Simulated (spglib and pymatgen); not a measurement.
Total pair distribution g(r) of the ideal crystal, all pairs weighted alike, broadened by a Gaussian of σ = 0.08 Å:

(r (Å), g(r)): (2.5, 0.00); (2.6, 0.05); (2.7, 0.74); (2.8, 2.52); (2.9, 1.81); (3.0, 0.27); (3.1, 0.01); (3.2, 0.10); (3.3, 1.76); (3.4, 6.62); (3.5, 5.23); (3.6, 0.87); (3.7, 0.11); (3.8, 0.72); (3.9, 1.41); (4.0, 0.59); (4.1, 0.05); (4.2, 0.00); (4.3, 0.00); (4.4, 0.00); (4.5, 0.00); (4.6, 0.05); (4.7, 0.76); (4.8, 2.96); (4.9, 3.73); (5.0, 1.45); (5.1, 0.14); (5.2, 0.00); (5.3, 0.00); (5.4, 0.00); (5.5, 0.08); (5.6, 0.48); (5.7, 0.61); (5.8, 0.30); (5.9, 1.28); (6.0, 2.39)

Question: To which candidate does the pair distribution belong?
A) Pr2Pd2Pb, P4/mbm (No. 127), a = b = 8.0293 Å, c = 3.8314 Å, α = β = γ = 90.00°
B) PrCuPb, P6₃/mmc (No. 194), a = b = 4.6193 Å, c = 8.0725 Å, α = β = 90.00°, γ = 120.00°
C) PrCdAu, P-62m (No. 189), a = b = 7.9659 Å, c = 4.0110 Å, α = β = 90.00°, γ = 120.00°
D) PrPbAu, P6₃/mmc (No. 194), a = b = 4.9074 Å, c = 7.7938 Å, α = β = 90.00°, γ = 120.00°

Answer: D, PrPbAu, P6₃/mmc (No. 194), a = b = 4.9074 Å, c = 7.7938 Å, α = β = 90.00°, γ = 120.00°

Other candidates: PrCuPb, DFT-relaxed, Materials Project mp-1018900; Pr2Pd2Pb, DFT-relaxed, Materials Project mp-672187; PrCdAu, DFT-relaxed, Materials Project mp-1205879.

The structure is the DFT-relaxed one (GGA, GGA+U or r2SCAN) of Materials Project entry mp-1018896. By spglib and pymatgen, symprec 0.01 Å.
